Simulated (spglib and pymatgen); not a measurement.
## Sm3TaO7 structure problem

```
CELL_PARAMETERS angstrom
      3.77674    -5.36238     0.00000
      3.77674     5.36238     0.00000
      0.00000     0.00000     7.61267
ATOMIC_POSITIONS crystal
  Sm 0.00000 0.00000 0.50000
  Sm 0.00000 0.00000 0.00000
  Sm 0.03522 0.49966 0.75000
  Sm 0.96478 0.50034 0.25000
  Sm 0.49966 0.03522 0.25000
  Sm 0.50034 0.96478 0.75000
  Ta 0.50000 0.50000 0.50000
  Ta 0.50000 0.50000 0.00000
  O  0.18355 0.42951 0.46931
  O  0.81645 0.57049 0.53069
  O  0.81645 0.57049 0.96931
  O  0.18355 0.42951 0.03069
  O  0.42951 0.18355 0.53069
  O  0.57049 0.81645 0.46931
  O  0.57049 0.81645 0.03069
  O  0.42951 0.18355 0.96931
  O  0.43901 0.56099 0.75000
  O  0.56099 0.43901 0.25000
  O  0.87037 0.12963 0.75000
  O  0.12963 0.87037 0.25000
  O  0.13541 0.86459 0.75000
  O  0.86459 0.13541 0.25000
```

Question: Give the reciprocal lattice vectors (with 2π) and the volume of the Brillouin zone.

Answer: rows in 1/Å:
```
 0.8318  -0.5859   0.0000
 0.8318   0.5859   0.0000
 0.0000   0.0000   0.8254
```

Zone volume 0.8044 Å⁻³.

Question: How many irreducible k-points remain of a Γ-centred 7×7×6 mesh, with time reversal?

Answer: 64 of 294.

Coordinates from mp-1192238 of the Materials Project (computed, not measured). (spglib and pymatgen; tolerance 0.01 Å.)
